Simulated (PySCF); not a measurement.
Gas-phase reaction: 6 GeH2 + 2 NH3 = 3 Ge2H6 + N2

Computed with PySCF and rigid-rotor harmonic-oscillator thermochemistry at 1 bar. † marks an energy on the PBE0/def2-TZVP geometry and frequencies; other levels use their own. MP2 and CCSD(T) freeze the core. 6-31G* has spherical d functions here. All species are closed-shell singlets. Ge: all electrons, no relativistic terms. GeH2: computed as isolated molecules; such fragments, hydroxides, amides, oligomers or adducts are transient or little studied in the gas. MP2 isn't extrapolated to the basis-set limit; its ΔH°(298 K) is -1123.1 kJ in def2-SVP and -1116.2 kJ in def2-TZVPP. CCSD(T) isn't extrapolated to the basis-set limit; its ΔH°(298 K) is -1027.4 kJ in def2-SVP and -1042.0 kJ in def2-TZVPP. The harmonic model lacks anharmonicity and excited electronic states, which grow with temperature; levels with a mode under 35 cm⁻¹ are left out. Internal rotation in Ge2H6 is treated as a harmonic vibration of one conformer, which makes the entropy rough.

```csv
level,"ΔE electronic, kJ","ΔH°(298 K), kJ","ΔS°(298 K), J/K","ΔG°(2500 K), kJ"
CCSD(T)/def2-SVP†,-1031,-1027,-616,345
CCSD(T)/def2-TZVPP†,-1046,-1042,-616,330
HF/6-31G*,-950,-949,-623,450
M06-2X/def2-TZVP†,-947,-943,-616,429
MP2/def2-SVP†,-1127,-1123,-616,249
PBE/def2-SVP,-1008,-1003,-612,355
PBE/def2-TZVP†,-967,-963,-616,409
PBE0/def2-QZVP†,-989,-985,-616,387
PBE0/def2-TZVP,-1009,-1005,-616,367
```
ΔH° is lowest at MP2/def2-SVP† and highest at M06-2X/def2-TZVP†. No reference value is set beside these.
